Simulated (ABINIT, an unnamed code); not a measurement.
An ABINIT input for a self-consistent single point of CaH₂ (P1, 6 atoms in the cell) (DFT, PBEsol, plane waves, norm-conserving pseudopotentials (PseudoDojo nc-sr-04 PBEsol standard)):

```
# CaH2, PseudoDojo nc-sr-04 PBEsol standard
pp_dirpath "./"
pseudos "Ca.upf, H.upf"
acell 7.2331381269 7.2331381269 10.1024191705
rprim
         0.4937321414   -0.8696140366    0.0000000000
         0.4937321414    0.8696140366    0.0000000000
         0.0000000000    0.0000000000    1.0000000000
natom 6
ntypat 2
znucl 20 1
typat 1 1 2 2 2 2
xcart
         3.4988796002    4.2483422850    7.5832597213
         3.6378684086   -4.1685154072    2.6127381580
         3.5274208925   -4.1507963689    7.5993932847
         3.6131340504    4.0170764416    2.5657214991
         3.5822750280   -0.0118755926    4.9673595061
         3.5678186777    0.0657560619   10.0299949274
ecut 36 Ha
occopt 1
nband 14
kptopt 1
ngkpt 5 5 3
nshiftk 1
shiftk 0 0 0
nstep 100
tolvrs 1.0e-10
diemac 9
prtwf 0
prtden 0
enunit 2
```

**Question.** Give the unnamed-code input for the same structure, mesh, smearing and functional.

**Answer.** This is the input that was run; spellings and numerical settings could be chosen otherwise.

Input for the unnamed code:
```yaml
# CaH2
crystal:
  lattice:
    - [1.88981500, -3.32854500, 0.00000000]
    - [1.88981500, 3.32854500, 0.00000000]
    - [0.00000000, 0.00000000, 5.34597000]
  atoms:
    - { symbol: Ca, position: [0.15216600, 0.82757400, 0.75063800] }
    - { symbol: Ca, position: [0.84068800, 0.17797100, 0.25862500] }
    - { symbol: H, position: [0.82381600, 0.16391600, 0.75223500] }
    - { symbol: H, position: [0.18654600, 0.82518700, 0.25397100] }
    - { symbol: H, position: [0.50249000, 0.50060200, 0.49170000] }
    - { symbol: H, position: [0.49429500, 0.50474900, -0.00716900] }
basis:
  ecutwfc: 420.0 eV
kpoints:
  mp_grid: { grid: [5, 5, 3] }
hamiltonian:
  xc: pbesol
  pseudopotentials: { paw: { folder: ./paw }, kind: paw }
scf:
  occupations: { method: fixed }
output:
  forces: true
  eigenvalues: true
  stress: true
```

Basis settings and potentials, where a program has them, do not carry over. This input uses DFT, PBEsol, plane waves, PAW files made with PBE.

The starting cell comes from a database of computed structures (which also holds hypothetical and non-ambient phases and stackings), without a prior relaxation at this level. Its atoms were displaced at random from the sites of space group no. 63.
